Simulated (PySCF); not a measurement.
CH3BrF2Si, SMILES F[Si](Br)(C)F.

Geometry: PBE-D3(BJ)/def2-SVP.

Computed with PBE-D3(BJ)/def2-SVP run with PySCF.

Frequencies are harmonic and unscaled.

```
mode  ν (cm⁻¹)  IR (km/mol)   moving atoms (share of kinetic energy)
----  --------  -----------  ---------------------------------------
1          134          0.0                                   H 98 %
2          158          0.7          C 38 %, H 24 %, F 20 %, Br 11 %
3          178          0.6                            F 77 %, C 8 %
4          229          2.1          F 40 %, Si 24 %, H 20 %, C 13 %
5          240          6.8                          F 57 %, Br 33 %
6          311         27.6                  F 65 %, Si 20 %, C 11 %
7          435         83.9  Si 49 %, Br 16 %, F 15 %, C 10 %, H 9 %
8          700         50.4          C 36 %, H 22 %, Si 22 %, F 20 %
9          761          3.0                   H 69 %, C 21 %, F 10 %
10         779        124.1                  H 60 %, C 22 %, Si 15 %
11         881        160.4                          Si 44 %, F 44 %
12         944        145.6                          Si 50 %, F 45 %
13        1229         34.2                           H 77 %, C 23 %
14        1371          7.2                                   H 96 %
15        1376          2.4                                   H 96 %
16        2988          0.3                                   H 97 %
17        3093          0.1                            H 91 %, C 9 %
18        3099          0.0                            H 91 %, C 9 %
```
